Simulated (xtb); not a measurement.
xtb input:

```bash
xtb mol.xyz --gfn 1 --opt tight --chrg 0 --uhf 0
```
mol.xyz:
```
6

C     -1.73209992    -0.03807944     0.20717380
C     -0.41943778    -0.00922115     0.05016831
Cl     0.55798338    -1.43856173     0.04393521
Cl     0.46903202     1.46114021    -0.16677494
H     -2.30348914     0.87811506     0.20466772
H     -2.24654642    -0.97814555     0.33955502
```

Question: What final total energy does it print?

Answer: -13.77743 Eh (GFN1-xTB).
